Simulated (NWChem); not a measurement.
```csv
,SMILES,formula,geometry optimised at
A,[SiH]O,"SiH2O, singlet",PBE-D3(BJ)/def2-SVP
B,[Cl][Ca][SH],CaHSCl,PBE0/def2-SVP
C,[BeH][CH](C)C,C3H8Be,PBE-D3(BJ)/def2-SVP
D,[ZnH2],ZnH2,B3LYP/6-31G* (spherical d)
```

Task: Rank by static isotropic polarisability, lowest first, as NWChem gives it at B3LYP/def2-SVPD. Flexible species stand in one conformer each, which need not be the lowest.

Result: D (28.6 bohr³), A (37.3 bohr³), C (56.4 bohr³), B (69.4 bohr³)
